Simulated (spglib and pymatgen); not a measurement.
```cif
data_Ce2Co4Ge4
_chemical_formula_sum 'Ce2 Co4 Ge4'
_space_group_name_H-M_alt 'I4/mmm'
_space_group_IT_number 139
_space_group_name_Hall '-I 4 2'
_cell_length_a 4.14366
_cell_length_b 4.14366
_cell_length_c 9.62502
_cell_angle_alpha 90.000
_cell_angle_beta 90.000
_cell_angle_gamma 90.000
loop_
_atom_site_label
_atom_site_type_symbol
_atom_site_symmetry_multiplicity
_atom_site_Wyckoff_symbol
_atom_site_fract_x
_atom_site_fract_y
_atom_site_fract_z
_atom_site_occupancy
Ce1 Ce 2 a 0.00000 0.00000 0.00000 1
Co1 Co 4 d 0.00000 0.50000 0.25000 1
Ge1 Ge 4 e 0.00000 0.00000 0.36362 1
```

**Question.** Do the factor-group analysis of the Γ-point phonons.

**Answer.** Point group 4/mmm, 5 atoms in the primitive cell, 15 modes. Γ = A1g + B1g + 2Eg + 3A2u + 3Eu. Acoustic: A2u + Eu. IR active: 2A2u + 2Eu. Raman active: A1g + B1g + 2Eg. Silent: none. (Labels as in phonopy's character tables, standard setting.)

The structure is the DFT-relaxed one (GGA, GGA+U or r2SCAN) of Materials Project entry mp-20933. Analysis: spglib and pymatgen, 0.01 Å.
